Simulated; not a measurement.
# CaSiBH (built on the sites of a database entry of CaAlSiH): phonons and vibrational spectra

Aim: the vibrations of CaSiBH (built on the sites of a database entry of CaAlSiH), their spectra, and whether the structure is stable.

Main program and level: unnamed code; DFT PBEsol, scalar-relativistic, plane waves, PAW.

This is a report of a sequence of runs, with most program output left out.

The structure was built from a prototype and need not be the compound's stable phase.

### Step 1. The structure

It takes space group P3m1 (No. 156, trigonal). The conventional cell has a = 3.984 Å, b = 3.984 Å, c = 4.518 Å, α = 90.00°, β = 90.00°, γ = 120.00°. Ca has 3 H at 2.33 Å and 3 Si at 3.02 Å and 3 B at 3.09 Å nearest. B has 2 H at 1.69 to 2.83 Å and 3 Si at 2.35 Å and 3 Ca at 3.09 Å nearest. Nearest to Si lie 3 B at 2.35 Å and 3 Ca at 3.02 Å. Nearest to H lie 1 B at 1.69 Å and 3 Ca at 2.33 Å. Farther neighbours are not listed.

### Step 2. Rough relaxation

The start is far from rest, so a relaxation with loose tolerances brings it close first.

input.yaml reads:

```yaml
crystal:
  lattice:
    - [3.98396, 0.0, 0.0]
    - [-1.99198, 3.45021, 0.0]
    - [0.0, 0.0, 4.51756]
  atoms:
    - { symbol: Ca, position: [0.0, 0.0, 0.999921] }
    - { symbol: B, position: [0.66666667, 0.33333333, 0.457112] }
    - { symbol: Si, position: [0.33333333, 0.66666667, 0.565892] }
    - { symbol: H, position: [0.66666667, 0.33333333, 0.083775] }
kpoints:
  mp_grid: { grid: [6, 6, 4] }
hamiltonian:
  xc: pbesol
scf:
  occupations: { method: gaussian, width: 0.1 }
output:
  forces: true
  stress: true
  eigenvalues: true
relax:
  adjacent_minimum: "off"
  f_tol: 0.05
  max_steps: 80
  cell: { stress_tol: 0.5 }
```

The run is started by

```sh
$ dft run input.yaml --threads 4 --pin off --max-ram 7168MiB --backend cpu --events-out ev --progress --plain --runs-dir out
```

It took 5.6 s on 4 threads of Arm Neoverse V2, shared host; peak memory 0.35 GiB.

Relaxation path:

```csv
step,energy less that of the first step (eV),largest force component (eV/Å),pressure (GPa),volume (Å³)
1,0.0000,1.5321,-15.68,62.10
2,-0.9962,1.2995,-9.97,55.01
3,-1.1370,3.1844,3.05,49.76
4,-1.3211,0.2909,1.03,49.99
5,-1.3404,0.3576,-0.82,50.36
6,-1.3522,0.0547,0.05,49.99
7,-1.3525,0.0289,0.01,50.09
8*,-1.3499,0.0278,-0.04,50.09
```

Relaxation steps marked * repeat the geometry before them on a plane-wave basis chosen anew for their cell, so energy and pressure can jump there.

The run keeps the 6 symmetry operations that it works with, so distortions that break them were not tested.

```csv
"conventional cell, symmetrised",before,after,change
a (Å),3.984,3.592,-9.8 %
b (Å),3.984,3.592,-9.8 %
c (Å),4.518,4.482,-0.8 %
volume (Å³/atom),15.52,12.52,-19.3 %
```

The atoms that moved most (Å, as changes of fractional coordinates times the final cell):

```csv
atom,dx,dy,dz,length
H4,0.000,0.000,0.225,0.225
B2,0.000,0.000,-0.164,0.164
Si3,0.000,0.000,-0.136,0.136
Ca1,0.000,0.000,0.075,0.075
```

The relaxed structure:

```cif
data_structure
_symmetry_space_group_name_H-M 'P 1'
_symmetry_Int_Tables_number 1
_cell_length_a 3.5921
_cell_length_b 3.5921
_cell_length_c 4.4823
_cell_angle_alpha 90.000
_cell_angle_beta 90.000
_cell_angle_gamma 120.000
_cell_volume 50.09
loop_
_atom_site_label
_atom_site_type_symbol
_atom_site_fract_x
_atom_site_fract_y
_atom_site_fract_z
_atom_site_occupancy
Ca1 Ca 0.00000 0.00000 0.01661 1
B2 B 0.66667 0.33333 0.42058 1
Si3 Si 0.33333 0.66667 0.53558 1
H4 H 0.66667 0.33333 0.13393 1
```

A gap read on the k-mesh alone can miss the band edges.

Numbers from this step:

| Quantity | Value |
| --- | --- |
| pressure | -0.03673 GPa |
| volume per atom | 12.52 Å³ |
| gap on the k-mesh | 0.1261 eV |
| direct gap on mesh | 1.329 eV |

In this step the volume went from 15.52 to 12.52 Å³/atom.

### Step 3. Relaxation

Harmonic phonons are second derivatives at a point where the forces vanish, and they are wanted at zero stress, so atoms and cell are relaxed first.

input.yaml reads:

```yaml
crystal:
  lattice:
    - [3.5921337845, 0.0, 0.0]
    - [-1.7960668923, 3.1108791112, 0.0]
    - [0.0, 0.0, 4.4823118941]
  atoms:
    - { symbol: Ca, position: [0.0, 0.0, 1.0166117911] }
    - { symbol: B, position: [0.6666666667, 0.3333333333, 0.420579538] }
    - { symbol: Si, position: [0.3333333333, 0.6666666667, 0.5355825313] }
    - { symbol: H, position: [0.6666666667, 0.3333333333, 0.1339261396] }
kpoints:
  mp_grid: { grid: [12, 12, 8] }
hamiltonian:
  xc: pbesol
scf:
  occupations: { method: gaussian, width: 0.01 }
output:
  forces: true
  stress: true
  eigenvalues: true
relax:
  adjacent_minimum: "off"
  f_tol: 0.005
  max_steps: 80
  cell: { stress_tol: 0.05 }
```

It took 10 s on 4 threads; peak memory 0.44 GiB; 39 s of CPU time.

Step by step:

| step | energy less that of the first step (eV) | largest force component (eV/Å) | pressure (GPa) | volume (Å³) |
| --- | --- | --- | --- | --- |
| 1 | 0.0000 | 0.0439 | 0.03 | 50.09 |
| 2 | -0.0002 | 0.0094 | -0.03 | 50.23 |
| 3 | -0.0003 | 0.0092 | 0.01 | 50.19 |
| 4 | -0.0003 | 0.0042 | 0.01 | 50.19 |
| 5* | -0.0003 | 0.0040 | 0.01 | 50.19 |

Relaxation steps marked * repeat the geometry before them on a plane-wave basis chosen anew for their cell, so energy and pressure can jump there.

Forces are held to the 6 operations that the run works with; a distortion that breaks them can't arise in this run.

| conventional cell, symmetrised | before | after | change |
| --- | --- | --- | --- |
| a (Å) | 3.592 | 3.589 | -0.1 % |
| b (Å) | 3.592 | 3.589 | -0.1 % |
| c (Å) | 4.482 | 4.499 | +0.4 % |
| volume (Å³/atom) | 12.52 | 12.55 | +0.2 % |

Numbers from this step:

- pressure: 0.009416 GPa
- gap on the k-mesh: 0.1785 eV
- volume per atom: 12.55 Å³
- direct gap on mesh: 1.371 eV

In this step the volume went from 12.52 to 12.55 Å³/atom.

### Step 4. Tight relaxation

Phonons need a cell at rest on their own settings, so the relaxation is repeated with tight tolerances on forces and stress, using the mesh and the filling of the phonon run that follows.

input.yaml, the sections that differ from step 3:

```yaml
crystal:
  lattice:
    - [3.5890422237, 0.0, 0.0]
    - [-1.7945211119, 3.108201741, 0.0]
    - [0.0, 0.0, 4.4987879657]
  atoms:
    - { symbol: Ca, position: [0.0, 0.0, 1.0176341068] }
    - { symbol: B, position: [0.6666666667, 0.3333333333, 0.4193882244] }
    - { symbol: Si, position: [0.3333333333, 0.6666666667, 0.5357128322] }
    - { symbol: H, position: [0.6666666667, 0.3333333333, 0.1339648365] }
relax:
  adjacent_minimum: "off"
  f_tol: 0.001
  max_steps: 60
  cell: { stress_tol: 0.01 }
# kpoints, hamiltonian, scf, output: as in step 3
```

The job ended after 13 s (4 threads; peak memory 0.44 GiB).

Little changed from the start: no atom moved by 0.005 Å and no cell edge by 0.1 %.

Numbers from this step:

```yaml
pressure: 8.28e-4 GPa
gap_on_the_k_mesh: 0.1793 eV
```

The largest force component left is 0.32 meV/Å and the pressure is 0.001 GPa, within the tolerances set. The cell now holds 12.55 Å³/atom.

### Step 5. Zone-centre response

The zone centre comes first: it holds the modes that light can see, as far as symmetry allows. No field response is asked.

input.yaml, the sections that differ from step 4:

```yaml
crystal:
  lattice:
    - [3.5893421526, 0.0, 0.0]
    - [-1.7946710763, 3.108461487, 0.0]
    - [0.0, 0.0, 4.498455722]
  atoms:
    - { symbol: Ca, position: [0.0, 0.0, 1.0176578133] }
    - { symbol: B, position: [0.6666666667, 0.3333333333, 0.4193465857] }
    - { symbol: Si, position: [0.3333333333, 0.6666666667, 0.5357300161] }
    - { symbol: H, position: [0.6666666667, 0.3333333333, 0.1339655848] }
output:
  eigenvalues: true
phonons:
  method: dfpt
# kpoints, hamiltonian, scf: as in step 4
# relax: removed
```

Elapsed: 30 s, on 4 threads; peak memory 0.92 GiB.

Numbers from this step:

* sum-rule residual before enforcement: 3.88e-5 eV/Å²
* point group: 3m
* highest optical mode at the zone centre (no LO-TO term): 1886 cm⁻¹
* lowest optical zone-centre mode: 240.9 cm⁻¹

Without the LO-TO term. Patterns of degenerate modes are one choice out of their space. Modes at Γ, with each element's share of the kinetic energy:

```csv
mode,frequency (cm⁻¹),symmetry,Ca %,B %,Si %,H %
1,0.0,acoustic,50,14,35,1
2,0.0,acoustic,50,14,35,1
3,0.0,acoustic,50,14,35,1
4,240.9,E,49,11,40,0
5,240.9,E,49,11,40,0
6,247.8,A1,49,23,26,2
7,444.0,A1,1,57,39,4
8,602.8,E,0,75,25,0
9,602.8,E,0,75,25,0
10,1139.2,E,1,0,0,99
11,1139.2,E,1,0,0,99
12,1885.9,A1,0,7,0,93
```

Displacements in mode 5 (240.9 cm⁻¹), the largest set to 1:
```
Ca1  0.93  0.04  0.00
B2  -0.85 -0.03  0.00
Si3 -1.00 -0.04  0.00
H4   0.14  0.01  0.00
```

Displacements in mode 12 (1885.9 cm⁻¹), the largest set to 1:
```
Ca1  0.00  0.00  0.00
B2   0.00  0.00 -0.08
Si3  0.00  0.00  0.00
H4   0.00  0.00  1.00
```

Before it was imposed, the acoustic sum rule was missed by 3.9e-5 eV/Å². Small misses are needed for a sound result but don't prove that mesh and cutoff are converged. The lowest optical mode is real, 241 cm⁻¹.

### Step 6. Response at finite wavevector

Stability and thermal properties need the whole zone. Linear response on a 3×3×2 q mesh gives force constants as far as a supercell of that size would.

Edit input.yaml of step 5 so:

```diff
@@ -20 +20,9 @@
   method: dfpt
+  qmesh: [3, 3, 2]
+  temperatures: { t_max: 1000, t_step: 50 }
+  qpath:
+    path:
+      - [[0.0, 0.0, 0.0], [0.5, 0.0, 0.0], [0.33333333, 0.33333333, 0.0], [0.0, 0.0, 0.0], [0.0, 0.0, 0.5], [0.5, 0.0, 0.5], [0.33333333, 0.33333333, 0.5], [0.0, 0.0, 0.5]]
+      - [[0.5, 0.0, 0.5], [0.5, 0.0, 0.0]]
+      - [[0.33333333, 0.33333333, 0.5], [0.33333333, 0.33333333, 0.0]]
+    npoints: 10
```

Run time: 4.6 min. Hardware: 4 threads; peak memory 1.6 GiB.

This step gave:

- sum-rule residual before enforcement: 3.89e-5 eV/Å²
- lowest frequency on the path: 0 cm⁻¹
- highest frequency on the path or at a solved wavevector: 1951 cm⁻¹
- lowest mode on the q mesh (acoustic modes at Γ apart): 128.3 cm⁻¹

Frequencies (cm⁻¹) solved at each irreducible wavevector; negative means imaginary. Frequencies by wavevector, by row:

| q in reciprocal lattice units | star | mode 1 | mode 2 | mode 3 | mode 4 | mode 10 | mode 11 | mode 12 |
| --- | --- | --- | --- | --- | --- | --- | --- | --- |
| 0 0 0 | 1 | 0 | 0 | 0 | 240.9 | 1139 | 1139 | 1886 |
| 0 0 -0.5 | 1 | 140.8 | 140.8 | 200 | 200.9 | 1150 | 1150 | 1951 |
| 0 0.3333 0 | 6 | 148.9 | 159.6 | 214.1 | 256.4 | 1141 | 1168 | 1898 |
| 0 0.3333 -0.5 | 6 | 128.3 | 154.4 | 193.9 | 258.3 | 1140 | 1155 | 1896 |
| 0.3333 0.3333 0 | 2 | 160.1 | 192.6 | 195.9 | 301.7 | 1129 | 1168 | 1901 |
| 0.3333 0.3333 -0.5 | 2 | 146 | 198.1 | 237.4 | 259.8 | 1123 | 1192 | 1863 |

Interpolated from a 3×3×2 q mesh, rough between the solved points, with the LO-TO term (at Γ the limit along the path; where Γ stands inside the path, tables give the limit on arrival). The phonon branches at the labelled points (cm⁻¹):

```
    point  branch 1  branch 2  branch 3  branch 4  branch 9  branch 10  branch 11  branch 12
        Γ         0         0         0       241       606       1139       1164       1886
  halfway       123       132       206       244       603       1142       1168       1894
        M       164       182       230       257       585       1140       1167       1901
  halfway       160       181       217       281       583       1134       1168       1901
        K       160       193       196       302       582       1129       1168       1901
  halfway       120       162       220       242       599       1141       1168       1896
        Γ         0         0         0       241       606       1139       1164       1886
  halfway        88        88       123       226       602       1144       1144       1944
        A       141       141       200       201       602       1150       1150       1951
  halfway       143       152       178       242       601       1141       1152       1914
        L       115       156       225       271       585       1140       1159       1878
  halfway       130       179       229       270       581       1128       1179       1871
        H       146       198       237       260       579       1123       1192       1863
  halfway       128       175       183       240       597       1135       1160       1904
        A       141       141       200       201       602       1150       1150       1951
jump to L       115       156       225       271       585       1140       1159       1878
  halfway       139       169       230       265       585       1140       1163       1890
        M       164       182       230       257       585       1140       1167       1901
jump to H       146       198       237       260       579       1123       1192       1863
  halfway       153       197       206       292       580       1126       1180       1882
        K       160       193       196       302       582       1129       1168       1901
```

Tetrahedra on a 21×21×14 mesh, mean over bins of 20 cm-1. Interpolated from a 3×3×2 q mesh, rough between the solved points. Phonon density of states against wavenumber; read off at these points:

wavenumber (cm⁻¹), phonon density of states (1/cm⁻¹/cell) and a bar:
```
       10     0.0000 
       70     0.0016 #
      110     0.0072 #####
      170     0.0287 ###################
      210     0.0198 #############
      270     0.0399 ###########################
      330     0.0238 ################
      370     0.0000 
      430     0.0194 #############
      450     0.0306 #####################
      490     0.0000 
      530     0.0078 #####
      590     0.0443 ##############################
      630     0.0000 
      690     0.0000 
      750     0.0000 
      790     0.0000 
      850     0.0000 
      910     0.0000 
      950     0.0000 
     1010     0.0000 
     1050     0.0000 
     1110     0.0000 
     1130     0.0337 #######################
     1170     0.0357 ########################
     1210     0.0000 
     1270     0.0000 
     1330     0.0000 
     1370     0.0000 
     1430     0.0000 
     1470     0.0000 
     1530     0.0000 
     1590     0.0000 
     1630     0.0000 
     1690     0.0000 
     1750     0.0000 
     1790     0.0000 
     1850     0.0000 
     1890     0.0291 ####################
     1950     0.0008 #
```

The partial phonon density of states has structure finer than the step of the table below, so its rows give means over 100 cm⁻¹, whole bins alone (the curve runs from -10 to 2019 cm⁻¹). Peaks (cm⁻¹: height): B 258.0: 0.00436, 436.6: 0.0142, 589.7: 0.0264; Ca 155.9: 0.0225; H 1151.2: 0.0334, 1891.3: 0.0188; Si 270.7: 0.0216, 449.4: 0.00755, 589.7: 0.00421.

Phonopy on the run's constants, 19x19x13 mesh, Gaussian sigma 14.5 cm-1. Interpolated from a 3×3×2 q mesh, rough between the solved points. Table of partial phonon density of states by wavenumber; means over each step; values in 1/cm⁻¹/cell:

```csv
wavenumber (cm⁻¹),B,Ca,H,Si
100,8.0e-4,0.00771,9.6e-5,0.00204
200,0.00228,0.0163,2.7e-4,0.00608
300,0.00295,0.00538,1.8e-4,0.0153
400,0.00415,2.3e-4,2.6e-4,0.00237
500,0.00542,1.0e-4,1.5e-4,0.00170
600,0.0136,7.1e-5,6.3e-5,0.00238
700,6.5e-6,0,0,1.2e-6
800,0,0,0,0
900,0,0,0,0
1000,0,0,0,0
1100,5.4e-5,6.6e-5,0.00963,1.8e-5
1200,6.6e-5,7.0e-5,0.0101,4.6e-5
1300,0,0,0,0
1400,0,0,0,0
1500,0,0,0,0
1600,0,0,0,0
1700,0,0,0,0
1800,7.6e-6,0,1.0e-4,0
1900,6.7e-4,0,0.00905,0
```

Symmetry leaves 6 wavevectors to solve. The lowest mode among them, the acoustic zeros apart, lies at q = (0, 0.333, -0.5) and is real, 128 cm⁻¹.

### Step 7. Another isotope, element B, natural mass 10.81 amu

An isotope changes the mass and not the force constants, so no new electronic calculation is needed; the shifts show which modes move this element.

The same force constants with the mass of B changed from 10.810 to 10.013 u (phonopy, no LO-TO term). Both lists are sorted by frequency; levels can cross, so a row need not hold one and the same mode. Modes under 3 cm⁻¹ are left out. Isotope shifts, by row, the first 40 of 45 rows:

| q | rank | natural mass (cm⁻¹) | changed mass (cm⁻¹) |
| --- | --- | --- | --- |
| 0 0 0 | 4 | 240.9 | 241.9 |
| 0 0 0 | 5 | 240.9 | 241.9 |
| 0 0 0 | 6 | 247.8 | 249.9 |
| 0 0 0 | 7 | 444 | 454 |
| 0 0 0 | 8 | 602.8 | 620.5 |
| 0 0 0 | 9 | 602.8 | 620.5 |
| 0 0 0 | 10 | 1139 | 1139 |
| 0 0 0 | 11 | 1139 | 1139 |
| 0 0 0 | 12 | 1886 | 1891 |
| 0 0 -0.5 | 1 | 140.8 | 141.4 |
| 0 0 -0.5 | 2 | 140.8 | 141.4 |
| 0 0 -0.5 | 3 | 200 | 201.7 |
| 0 0 -0.5 | 4 | 200.9 | 201.9 |
| 0 0 -0.5 | 5 | 200.9 | 201.9 |
| 0 0 -0.5 | 6 | 244.8 | 245.4 |
| 0 0 -0.5 | 7 | 455.9 | 467.1 |
| 0 0 -0.5 | 8 | 602 | 619.7 |
| 0 0 -0.5 | 9 | 602 | 619.7 |
| 0 0 -0.5 | 10 | 1150 | 1150 |
| 0 0 -0.5 | 11 | 1150 | 1150 |
| 0 0 -0.5 | 12 | 1951 | 1955 |
| 0 0.3333 0 | 1 | 148.9 | 149 |
| 0 0.3333 0 | 2 | 159.6 | 159.9 |
| 0 0.3333 0 | 3 | 214.1 | 215.4 |
| 0 0.3333 0 | 4 | 256.4 | 257.9 |
| 0 0.3333 0 | 5 | 271 | 272.1 |
| 0 0.3333 0 | 6 | 308.6 | 309.9 |
| 0 0.3333 0 | 7 | 438.5 | 449.5 |
| 0 0.3333 0 | 8 | 562 | 579.4 |
| 0 0.3333 0 | 9 | 596.6 | 617 |
| 0 0.3333 0 | 10 | 1141 | 1142 |
| 0 0.3333 0 | 11 | 1168 | 1169 |
| 0 0.3333 0 | 12 | 1898 | 1903 |
| 0 0.3333 -0.5 | 1 | 128.3 | 128.8 |
| 0 0.3333 -0.5 | 2 | 154.4 | 154.7 |
| 0 0.3333 -0.5 | 3 | 193.9 | 194.5 |
| 0 0.3333 -0.5 | 4 | 258.3 | 259.7 |
| 0 0.3333 -0.5 | 5 | 270.2 | 271 |
| 0 0.3333 -0.5 | 6 | 325.9 | 327.4 |
| 0 0.3333 -0.5 | 7 | 436.8 | 448.2 |

A mode of this element alone would shift by +3.90 %. The highest zone-centre frequency without the field goes from 1885.9 to 1891.1 cm⁻¹ (+0.3 %). The product of the frequency ratios over all optical modes at Γ is 1.105; the product rule, (m/m′)^(3k/2) (M′/M)^(3/2) with k = 1 such atoms and M the mass of the cell, gives 1.105.

### Step 8. Isotope substitution, element Ca, natural mass 40.078 amu

The same for Ca, from 40.08 to 47.95 u.

A mode of this element alone would shift by -8.58 %. The highest zone-centre frequency without the field goes from 1885.9 to 1885.9 cm⁻¹ (+0.0 %). The product of the frequency ratios over all optical modes at Γ is 0.880; the product rule, (m/m′)^(3k/2) (M′/M)^(3/2) with k = 1 such atoms and M the mass of the cell, gives 0.880.

### Step 9. Isotope substitution, element H, natural mass 1.008 amu

The same for H, from 1.01 to 2.01 u.

A mode of this element alone would shift by -29.26 %. The highest zone-centre frequency without the field goes from 1885.9 to 1381.1 cm⁻¹ (-26.8 %). The product of the frequency ratios over all optical modes at Γ is 0.361; the product rule, (m/m′)^(3k/2) (M′/M)^(3/2) with k = 1 such atoms and M the mass of the cell, gives 0.361.

### Step 10. Isotope substitution, element Si, natural mass 28.085 amu

The same for Si, from 28.09 to 29.97 u.

A mode of this element alone would shift by -3.20 %. The highest zone-centre frequency without the field goes from 1885.9 to 1885.9 cm⁻¹ (-0.0 %). The product of the frequency ratios over all optical modes at Γ is 0.939; the product rule, (m/m′)^(3k/2) (M′/M)^(3/2) with k = 1 such atoms and M the mass of the cell, gives 0.939.

### Step 11. Summary of results

- space group after relaxation (within 0.01 Å): P3m1
- volume per atom: 12.5 Å³
- gap on the k-mesh: 0.179 eV
- highest optical mode at the zone centre (no LO-TO term): 1886 cm⁻¹
- lowest optical zone-centre mode: 241 cm⁻¹
- lowest mode on the q mesh (acoustic modes at Γ apart): 128 cm⁻¹
- highest frequency on the path or at a solved wavevector: 1951 cm⁻¹
- imaginary modes on the 3×3×2 q mesh: none

The structure is a minimum as far as tested: no mode is imaginary at the 6 irreducible wavevectors of the 3×3×2 mesh, and the softest away from the acoustic zeros lies at 128 cm⁻¹. Without the field, the optical modes at Γ span 241 to 1886 cm⁻¹. The highest mode in this list at Γ, 1885.9 cm⁻¹, is mostly motion of H (93 % of the kinetic energy). The q mesh stands for a supercell only 9.0 Å across, so branches between the solved wavevectors are rough. The program warns that the interpolation holds no quadrupole term, so branches close to Γ can be off in this crystal. The starting cell was built on a prototype and not taken from a measurement, so the phase need not exist. These are harmonic frequencies at zero temperature: anharmonic shifts, linewidths and thermal expansion are left out.

[Logs are printed without paths, hosts, clocks, repeated set-up lines and the standing remarks that a program may print on its own settings, such as how far it seeks lower states.]

[Hosts, paths, dates, database ids (printed as entryN), source tags and the programs' standing remarks are cut or masked in the printed files.]
